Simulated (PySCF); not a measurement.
Gas-phase reaction: WCl₆ + 3 F₂ + 3 H₂ = WF₆ + 6 HCl

Method: PySCF energies plus ideal-gas RRHO corrections (1 bar). † marks an energy on the PBE0/def2-TZVP geometry and frequencies; other levels use their own. All species are closed-shell singlets. W: scalar-relativistic def2 core potential, no spin-orbit coupling.

```json
[
 {"level": "BLYP/def2-TZVP†", "ΔH°(298 K), kJ": "-1731"},
 {"level": "HF/def2-TZVP†", "ΔH°(298 K), kJ": "?"},
 {"level": "M06-2X/def2-TZVP†", "ΔH°(298 K), kJ": "-1825"},
 {"level": "PBE/def2-SVP", "ΔH°(298 K), kJ": "?"},
 {"level": "PBE/def2-TZVP†", "ΔH°(298 K), kJ": "-1701"},
 {"level": "PBE0/def2-QZVP†", "ΔH°(298 K), kJ": "-1830"},
 {"level": "PBE0/def2-SVP†", "ΔH°(298 K), kJ": "?"},
 {"level": "PBE0/def2-TZVP", "ΔH°(298 K), kJ": "-1787"},
 {"level": "ωB97M-V/def2-TZVP†", "ΔH°(298 K), kJ": "?"}
]
```

Problem. Some entries are withheld; supply them.

Solution. 
- HF/def2-TZVP†, ΔH°(298 K), kJ: -2052
- PBE/def2-SVP, ΔH°(298 K), kJ: -1708
- PBE0/def2-SVP†, ΔH°(298 K), kJ: -1800
- ωB97M-V/def2-TZVP†, ΔH°(298 K), kJ: -1822
